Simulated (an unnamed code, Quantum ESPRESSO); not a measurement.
# Ti2NOF MXene, 1 layer in an electric field, part 2 of 6

Aim: how Ti2NOF MXene, 1 layer screens a field along its normal, and what the field does to its bands.

Quantum ESPRESSO 7.5; plane-wave DFT, PBEsol, GBRV ultrasoft pseudopotentials; geometry and cross-check by the unnamed code with PAW datasets.

So far: Starting point; Geometry from the unnamed code.

## Step 3: Ground state: no field

The zero-field run is the reference. tefield and dipfield are on already, so that all runs share k-points and boundary.

Level of this step: plane-wave DFT, PBEsol, GBRV ultrasoft pseudopotentials (Quantum ESPRESSO 7.5).

File f0.in:

```
&control
  prefix = 'f0'
  outdir = './out'
  pseudo_dir = './pseudo'
  calculation = 'scf'
  tprnfor = .true.
  tefield = .true.
  dipfield = .true.
/
&system
  ibrav = 0
  nat = 5
  ntyp = 4
  ecutwfc = 40
  ecutrho = 200
  occupations = 'smearing'
  smearing = 'fd'
  degauss = 0.004
  edir = 3
  emaxpos = 0.97
  eopreg = 0.04
  eamp = 0.0
/
&electrons
  conv_thr = 1e-09
  mixing_beta = 0.4
  electron_maxstep = 120
  mixing_mode = 'plain'
/
ATOMIC_SPECIES
  F   18.9984  f_pbesol_v1.4.uspp.F.UPF
  Ti  47.8670  ti_pbesol_v1.4.uspp.F.UPF
  N   14.0070  n_pbesol_v1.2.uspp.F.UPF
  O   15.9990  o_pbesol_v1.2.uspp.F.UPF
CELL_PARAMETERS angstrom
  3.00285957785553 -0.00000000000000 -0.00000000000000
  -1.50142978892776 2.60055267842030 0.00000000000000
  -0.00000000000000 -0.00000000000000 21.54411380250000
ATOMIC_POSITIONS crystal
  F   0.333333333333 0.666666666667 0.386786785172
  Ti  0.666666666667 0.333333333333 0.445737268645
  N   0.000000000000 0.000000000000 0.497940031310
  Ti  0.333333333333 0.666666666667 0.556866886110
  O   0.666666666667 0.333333333333 0.600712570563
K_POINTS automatic
  12 12 1 0 0 0
```

Run with:

```
> OMP_NUM_THREADS=1 mpirun -n 4 pw.x -nk 4 -in f0.in > f0.out
```

What it wrote:

```text
Program PWSCF v.7.5 starts
[citation notice left out]

     Parallel version (MPI & OpenMP), running on       4 processor cores
     Number of MPI processes:                 4
     Threads/MPI process:                     1

     MPI processes distributed on     1 nodes
[...]
Current dimensions of program PWSCF are:
     Max number of different atomic species (ntypx) = 10
     Max number of k-points (npk) =  40000
     Max angular momentum in pseudopotentials (lmaxx) =  4
     Presently no symmetry can be used with electric field

     K-points division:     npool     =       4
     Subspace diagonalization in iterative solution of the eigenvalue problem:
     a serial algorithm will be used

     G-vector sticks info
     --------------------
     sticks:   dense  smooth     PW     G-vecs:    dense   smooth      PW
     Sum         439     361    121                54177    38863    7861

     Using Slab Decomposition

     bravais-lattice index     =            0
     lattice parameter (alat)  =       5.6746  a.u.
     unit-cell volume          =    1135.3399 (a.u.)^3
     number of atoms/cell      =            5
     number of atomic types    =            4
     number of electrons       =        42.00
     number of Kohn-Sham states=           25
     kinetic-energy cutoff     =      40.0000  Ry
     charge density cutoff     =     200.0000  Ry
     scf convergence threshold =      1.0E-09
     mixing beta               =       0.4000
     number of iterations used =            8  plain     mixing
     Exchange-correlation= SLA  PW   PSX  PSC
                           (   1   4  10   8   0   0   0)

     celldm(1)=   5.674582  celldm(2)=   0.000000  celldm(3)=   0.000000
     celldm(4)=   0.000000  celldm(5)=   0.000000  celldm(6)=   0.000000

     crystal axes: (cart. coord. in units of alat)
               a(1) = (   1.000000  -0.000000  -0.000000 )
               a(2) = (  -0.500000   0.866025   0.000000 )
               a(3) = (  -0.000000  -0.000000   7.174533 )

     reciprocal axes: (cart. coord. in units 2 pi/alat)
               b(1) = (  1.000000  0.577350  0.000000 )
               b(2) = (  0.000000  1.154701  0.000000 )
               b(3) = (  0.000000  0.000000  0.139382 )

     PseudoPot. # 1 for F  read from file:
     ./pseudo/f_pbesol_v1.4.uspp.F.UPF
     Pseudo is Ultrasoft, Zval =  7.0
     Generated by new atomic code, or converted to UPF format
     Using radial grid of  799 points,  4 beta functions with:
                l(1) =   0
                l(2) =   0
                l(3) =   1
                l(4) =   1
     Q(r) pseudized with  8 coefficients,  rinner =    0.950   0.950   0.950

     PseudoPot. # 2 for Ti read from file:
     ./pseudo/ti_pbesol_v1.4.uspp.F.UPF
     Pseudo is Ultrasoft + core correction, Zval = 12.0
     Generated by new atomic code, or converted to UPF format
     Using radial grid of  851 points,  6 beta functions with:
                l(1) =   0
                l(2) =   0
                l(3) =   1
                l(4) =   1
                l(5) =   2
                l(6) =   2
     Q(r) pseudized with  6 coefficients,  rinner =    1.000   1.000   1.000
                                                       1.000   1.000

     PseudoPot. # 3 for N  read from file:
     ./pseudo/n_pbesol_v1.2.uspp.F.UPF
     Pseudo is Ultrasoft + core correction, Zval =  5.0
     Generated by new atomic code, or converted to UPF format
     Using radial grid of  729 points,  4 beta functions with:
                l(1) =   0
                l(2) =   0
                l(3) =   1
                l(4) =   1
     Q(r) pseudized with  8 coefficients,  rinner =    0.900   0.900   0.900

     PseudoPot. # 4 for O  read from file:
     ./pseudo/o_pbesol_v1.2.uspp.F.UPF
     Pseudo is Ultrasoft + core correction, Zval =  6.0
     Generated by new atomic code, or converted to UPF format
     Using radial grid of  737 points,  5 beta functions with:
                l(1) =   0
                l(2) =   0
                l(3) =   1
                l(4) =   1
                l(5) =   2
     Q(r) pseudized with  8 coefficients,  rinner =    0.900   0.900   0.900
                                                       0.900   0.900

     atomic species   valence    mass     pseudopotential
     F                 7.00    18.99840     F ( 1.00)
     Ti               12.00    47.86700     Ti( 1.00)
     N                 5.00    14.00700     N ( 1.00)
     O                 6.00    15.99900     O ( 1.00)

     No symmetry found

   Cartesian axes

     site n.     atom                  positions (alat units)
         1        F      tau(   1) = (  -0.0000000   0.5773503   2.7750144  )
         2        Ti     tau(   2) = (   0.5000000   0.2886751   3.1979565  )
         3        N      tau(   3) = (   0.0000000   0.0000000   3.5724870  )
         4        Ti     tau(   4) = (  -0.0000000   0.5773503   3.9952596  )
         5        O      tau(   5) = (   0.5000000   0.2886751   4.3098319  )

     number of k points=    74  Fermi-Dirac smearing, width (Ry)=  0.0040
                       cart. coord. in units 2pi/alat
        k(    1) = (   0.0000000   0.0000000   0.0000000), wk =   0.0138889
        k(    2) = (   0.0000000   0.0962250   0.0000000), wk =   0.0277778
        k(    3) = (   0.0000000   0.1924501   0.0000000), wk =   0.0277778
        k(    4) = (   0.0000000   0.2886751   0.0000000), wk =   0.0277778
        k(    5) = (   0.0000000   0.3849002   0.0000000), wk =   0.0277778
        k(    6) = (   0.0000000   0.4811252   0.0000000), wk =   0.0277778
        k(    7) = (   0.0000000  -0.5773503   0.0000000), wk =   0.0138889
        k(    8) = (   0.0833333   0.0481125   0.0000000), wk =   0.0277778
        k(    9) = (   0.0833333   0.1443376   0.0000000), wk =   0.0277778
        k(   10) = (   0.0833333   0.2405626   0.0000000), wk =   0.0277778
[...]
k(   74) = (  -0.5000000  -0.8660254   0.0000000), wk =   0.0138889

     Dense  grid:    54177 G-vectors     FFT dimensions: (  25,  25, 192)

     Smooth grid:    38863 G-vectors     FFT dimensions: (  24,  24, 180)

     Check: negative core charge=   -0.000002

     Initial potential from superposition of free atoms

     starting charge      39.9999, renormalised to      42.0000

     negative rho (up, down):  4.756E-03 0.000E+00

     Adding external electric field

     Computed dipole along edir(3) :
[...]
total energy              =    -339.74754483 Ry
     estimated scf accuracy    <       0.00632250 Ry

     iteration # 12     ecut=    40.00 Ry     beta= 0.40
[...]
negative rho (up, down):  4.117E-03 0.000E+00

[...]
Dipole               -0.1217 Ry au,         -0.3094 Debye
[...]
total energy              =    -339.74856326 Ry
     estimated scf accuracy    <       0.00019716 Ry

     iteration # 13     ecut=    40.00 Ry     beta= 0.40
[...]
negative rho (up, down):  4.150E-03 0.000E+00

[...]
Dipole               -0.1211 Ry au,         -0.3077 Debye
[...]
total energy              =    -339.74859126 Ry
     estimated scf accuracy    <       0.00002677 Ry

     iteration # 14     ecut=    40.00 Ry     beta= 0.40
[...]
negative rho (up, down):  4.179E-03 0.000E+00

[...]
Dipole               -0.1191 Ry au,         -0.3028 Debye
[...]
total energy              =    -339.74859146 Ry
     estimated scf accuracy    <       0.00001095 Ry

     iteration # 15     ecut=    40.00 Ry     beta= 0.40
[...]
negative rho (up, down):  4.214E-03 0.000E+00

[...]
Dipole               -0.1198 Ry au,         -0.3045 Debye
[...]
total energy              =    -339.74859422 Ry
     estimated scf accuracy    <       0.00000724 Ry

     iteration # 16     ecut=    40.00 Ry     beta= 0.40
[...]
negative rho (up, down):  4.236E-03 0.000E+00

[...]
Dipole               -0.1207 Ry au,         -0.3067 Debye
[...]
total energy              =    -339.74859360 Ry
     estimated scf accuracy    <       0.00000294 Ry

     iteration # 17     ecut=    40.00 Ry     beta= 0.40
[...]
negative rho (up, down):  4.242E-03 0.000E+00

[...]
Dipole               -0.1209 Ry au,         -0.3074 Debye
[...]
total energy              =    -339.74859397 Ry
     estimated scf accuracy    <       0.00000013 Ry

     iteration # 18     ecut=    40.00 Ry     beta= 0.40
[...]
negative rho (up, down):  4.240E-03 0.000E+00

[...]
Dipole               -0.1208 Ry au,         -0.3069 Debye
[...]
total energy              =    -339.74859401 Ry
     estimated scf accuracy    <       0.00000012 Ry

     iteration # 19     ecut=    40.00 Ry     beta= 0.40
[...]
negative rho (up, down):  4.240E-03 0.000E+00

[...]
Dipole               -0.1207 Ry au,         -0.3068 Debye
[...]
total energy              =    -339.74859402 Ry
     estimated scf accuracy    <          6.9E-09 Ry

     iteration # 20     ecut=    40.00 Ry     beta= 0.40
[...]
negative rho (up, down):  4.240E-03 0.000E+00

[...]
Dipole               -0.1207 Ry au,         -0.3069 Debye
[...]
total energy              =    -339.74859402 Ry
     estimated scf accuracy    <          4.2E-09 Ry

     iteration # 21     ecut=    40.00 Ry     beta= 0.40
[...]
negative rho (up, down):  4.240E-03 0.000E+00

[...]
Dipole               -0.1208 Ry au,         -0.3070 Debye
[...]
End of self-consistent calculation

          k = 0.0000 0.0000 0.0000 (  4869 PWs)   bands (ev):

   -57.4567 -57.3624 -34.0627 -33.7017 -33.5929 -33.5929 -33.5471 -33.5471
   -25.1480 -18.5702 -15.5180  -7.6127  -6.5263  -6.5263  -5.7439  -5.0272
    -5.0272  -3.3512  -3.0196  -3.0196   0.2328   0.2328   0.7321   1.4545
     1.4545

          k = 0.0000 0.0962 0.0000 (  4858 PWs)   bands (ev):

   -57.4516 -57.3584 -34.0497 -33.7144 -33.6162 -33.6027 -33.5814 -33.5519
   -25.1322 -18.5180 -15.4980  -7.5536  -6.6497  -6.5229  -5.6651  -5.1388
    -4.9886  -3.5458  -3.1176  -3.0138   0.1325   0.3330   0.7479   1.4502
     1.5294

          k = 0.0000 0.1925 0.0000 (  4872 PWs)   bands (ev):

   -57.4377 -57.3478 -34.0147 -33.7818 -33.6855 -33.6333 -33.6283 -33.5660
   -25.0906 -18.3845 -15.4322  -7.4014  -6.9078  -6.5235  -5.6055  -5.3195
    -4.8887  -4.0869  -3.3357  -2.9688  -0.1173   0.6030   0.7820   1.5190
     1.7083

          k = 0.0000 0.2887 0.0000 (  4848 PWs)   bands (ev):

   -57.4184 -57.3333 -33.9787 -33.9010 -33.7975 -33.6617 -33.6417 -33.5865
   -25.0380 -18.2261 -15.3097  -7.2651  -7.1634  -6.5449  -5.8147  -5.4258
    -4.7800  -4.4298  -3.5278  -3.1103  -0.3947   0.9875   0.9934   1.5971
     1.9111

          k = 0.0000 0.3849 0.0000 (  4846 PWs)   bands (ev):

   -57.3989 -57.3189 -34.0522 -33.9755 -33.8428 -33.6940 -33.6455 -33.6078
   -24.9897 -18.0987 -15.1403  -7.5385  -7.1130  -6.5872  -6.1267  -5.4865
    -4.7313  -4.4055  -3.5949  -3.3968  -0.5926   1.3893   1.4385   1.5895
     2.1078

          k = 0.0000 0.4811 0.0000 (  4858 PWs)   bands (ev):

   -57.3846 -57.3084 -34.1464 -34.0466 -33.8097 -33.7171 -33.6533 -33.6237
   -24.9570 -18.0265 -14.9803  -7.8550  -7.0743  -6.6294  -6.3088  -5.4764
    -4.7431  -4.2800  -3.6632  -3.5650  -0.6906   1.4675   1.8164   1.9100
     2.2914

[...]
the Fermi energy is     0.2870 ev

!    total energy              =    -339.74859402 Ry
     estimated scf accuracy    <          2.1E-10 Ry
     smearing contrib. (-TS)   =      -0.00169960 Ry
     internal energy E=F+TS    =    -339.74689443 Ry

     The total energy is F=E-TS. E is the sum of the following terms:
     one-electron contribution =   -3033.54878917 Ry
     hartree contribution      =    1519.00640113 Ry
     xc contribution           =     -57.63316118 Ry
     ewald contribution        =    1232.42849336 Ry
     electric field correction =       0.00016144 Ry

     convergence has been achieved in  21 iterations

     negative rho (up, down):  4.240E-03 0.000E+00

     Forces acting on atoms (cartesian axes, Ry/au):

     atom    1 type  1   force =     0.00000001    0.00000001    0.01240538
     atom    2 type  2   force =    -0.00000001    0.00000001    0.00381602
     atom    3 type  3   force =    -0.00000000   -0.00000003   -0.00023813
     atom    4 type  2   force =     0.00000003    0.00000002   -0.00429785
     atom    5 type  4   force =    -0.00000003   -0.00000001   -0.01168542

     Total force =     0.017987     Total SCF correction =     0.000058

[...]
=------------------------------------------------------------------------------=
   JOB DONE.
=------------------------------------------------------------------------------=
[key lines of the parts left out:]
Dipole field         -0.0013 Ry au,
```

Read from the output:

```
free energy                          : -4622.5151 eV
energy at zero smearing              : -4622.5035 eV
Fermi energy                         : 0.287 eV
dipole along the normal              : -0.06392 e·Å
valence top, on the run's zero       : 0.6631 eV
conduction bottom, on the run's zero : 0.2052 eV
```

By band count these two levels touch or overlap: there is no gap, and they are no band edges.

The run needed 21 iterations to bring the estimated error under 1e-09 Ry; the largest force on any atom, held or free, is 0.32 eV/Å.

## Step 4: Potential by pp.x

The vacuum level is read from the electrostatic potential (plot_num = 11), averaged over planes.

File f0.pot.in:

```
&inputpp
  prefix = 'f0'
  outdir = './out'
  filplot = 'f0.pot.dat'
  plot_num = 11
/
```

Run with:

```
> OMP_NUM_THREADS=1 mpirun -n 4 pp.x -in f0.pot.in > f0.pot.out
```

Numbers from this step:

| Property | Result |
| --- | --- |
| work function of the upper face | 6.080 eV |
| slope of the potential above | 5.64e-6 eV/Å |
| upper vacuum line continued to the top atoms, over the Fermi level | 6.080 eV |
| work function of the lower face | 4.600 eV |
| slope of the potential below | -9.40e-6 eV/Å |
| lower vacuum line continued to the bottom atoms, over the Fermi level | 4.600 eV |

The vacuum is flat to 0.1 meV/Å, so its level is well defined. Inside the slab the curve depends on the local part of the pseudopotentials; only the vacuum level has a meaning of its own.

(Part 2 of 6 ends here.)

[Logs are printed without paths, hosts, clocks, repeated set-up lines and the standing remarks that a program may print on its own settings, such as how far it seeks lower states.]

[Hosts, paths, dates, database ids (printed as entryN), source tags and the programs' standing remarks are cut or masked in the printed files.]

[Maps of the electrostatic potential energy from the unnamed code leave out the sawtooth potential of an applied field or a dipole correction, so their vacuum need not be flat; planar profiles and work functions include it.]
